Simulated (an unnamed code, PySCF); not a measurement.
C-H bond dissociation enthalpy, 298 K: 6 cases among saturated hydrocarbons, in kcal/mol. Structures are relaxed separately at B3LYP-D3(BJ)/def2-TZVP in the unnamed code, one conformer each, not searched for the lowest. Frequencies are from the unnamed code or PySCF. Cores are frozen in the correlated levels unless marked. UHF or UKS for open shells. No spin-orbit coupling. Non-relativistic. Rows marked 298 K are enthalpies with B3LYP-D3(BJ) harmonic zero-point and thermal terms. The column to compare with is coupled cluster with the unnamed code, a level with limits of its own, on species with small T1 and stable references: RI-MP2/CBS(cc-pVTZ,cc-pVQZ)+[CCSD(T)-MP2]/cc-pVTZ. Basis-set limits of correlation are two-point, X^-3; Hartree-Fock from the larger set. [CCSD(T)-MP2]/basis is that difference in the basis named.

The cases are a random draw of a share (7 cases) of this class's members that had been run, up to Cl and in the lowest spin state found, with this coupled-cluster level, T1 under 0.025 (0.045 for open shells), stable and nearly pure references and no caution of the program. Left out: atoms, ions and triplets as subjects, saddle points, species that the lists mark as multireference, runs with a caution of the program, species without sound frequencies. The levels beside PBE were drawn at random too.

| species (SMILES) | coupled cluster |
|---|---|
| CCC, to [CH2]CC + H atom | 102.5 |
| CC1CCCC1, to C[C]1CCCC1 + H atom | 95.5 |
| CC1CCCC1, to CC1[CH]CCC1 + H atom | 97.3 |
| CC1CCCC1, to CC1C[CH]CC1 + H atom | 96.9 |
| CC1CCCC1, to [CH2]C1CCCC1 + H atom | 102.0 |
| C1CCCCCC1, to [CH]1CCCCCC1 + H atom | 98.9 |

Rank these levels by how close they come to the coupled-cluster column on average, closest first: PBE/def2-TZVPD (unnamed code); SVWN5/def2-TZVPD (unnamed code); PBE-D3(BJ)/def2-TZVPD (unnamed code + dftd3); B3LYP-D3(BJ)/def2-TZVPD (unnamed code + dftd3); PBE0/def2-TZVPD (unnamed code); CAM-B3LYP/def2-TZVPD (unnamed code); B2PLYP/def2-TZVPD (unnamed code).

CAM-B3LYP/def2-TZVPD (mean absolute difference 3.47, signed -3.47 kcal/mol), B3LYP-D3(BJ)/def2-TZVPD (mean absolute difference 3.63, signed -3.63 kcal/mol), B2PLYP/def2-TZVPD (mean absolute difference 3.80, signed -3.80 kcal/mol), SVWN5/def2-TZVPD (mean absolute difference 5.37, signed 5.37 kcal/mol), PBE-D3(BJ)/def2-TZVPD (mean absolute difference 5.72, signed -5.72 kcal/mol), PBE0/def2-TZVPD (mean absolute difference 5.85, signed -5.85 kcal/mol), PBE/def2-TZVPD (mean absolute difference 6.22, signed -6.22 kcal/mol)
